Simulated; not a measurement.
Subject: the energy of the free MoS2(0001) layer (cell A) over MoS2 (P6₃/mmc). Reaction: MoS2 (P6₃/mmc) → cell A. A negative value means that the right-hand side lies lower. The value is per atom of the right-hand side.

Cell A: a layer of MoS2 (P6₃/mmc), 3 atoms, hexagonal cell of 3.15 Å (8.6 Å²), symmetry P-6m2, 3.1 Å thick under 16 Å of vacuum, in-plane vectors held at the crystal's; planes from bottom to top: S | Mo | S; all atoms within 0.5 Å of the crystal's sites, so no reconstruction; spin state with PBE: run without spin, k-point mesh 11×11×1.
```xyz
3
Lattice="3.1492 0.0000 0.0000 -1.5746 2.7273 0.0000 0.0000 0.0000 19.0708" Properties=species:S:1:pos:R:3 pbc="T T T"
Mo     1.5746     0.9091     9.5354
S      0.0000     1.8182     7.9664
S      0.0000     1.8182    11.1044
```

Reference: MoS2 (P6₃/mmc), 6 atoms in the cell, a perfect crystal on lattice vectors that match the other cells'; spin state with PBE: run without spin, k-point mesh 11×11×3 on the run's own vectors.

Computed with an electronic-structure code (plane waves, PAW), the program's default PAW set, cutoff 420 eV, 500 eV for r2SCAN. The structures are at rest with PBE+D3(BJ), within the held lattices; other levels are single points on them. HSE06 runs on coarser k-point meshes, mended by the PBE difference between the two meshes. Neutral cells; Fermi-Dirac smearing of at most 0.05 eV in the solids, energies taken to zero width. The lattices are those relaxed with PBE+D3(BJ), so at other levels the solids can be strained, which adds to the spread. A dispersion term (D3(BJ), or D4 for r2SCAN) was computed beside these levels and is taken off wherever the name lacks it. No zero-point or thermal terms. Cells are local rest points, mostly with their start's symmetry. No Hubbard U is applied.

**Question.** What is the computed value (PBE+D3(BJ))?

**Answer.** 94 meV/atom, for MoS2 (P6₃/mmc) → cell A.

**Question.** List the value at the remaining levels and say how far they part.

**Answer.** 
```
Functional  value (meV/atom)  less PBE+D3(BJ)
----------  ----------------  ---------------
r2SCAN                     1              -93
r2SCAN+D4                 54              -40
HSE06                    -20             -114
```

The levels span 114 meV/atom, from HSE06 (-20) to PBE+D3(BJ) (94). They disagree on the sign.

The program is a first-principles code.
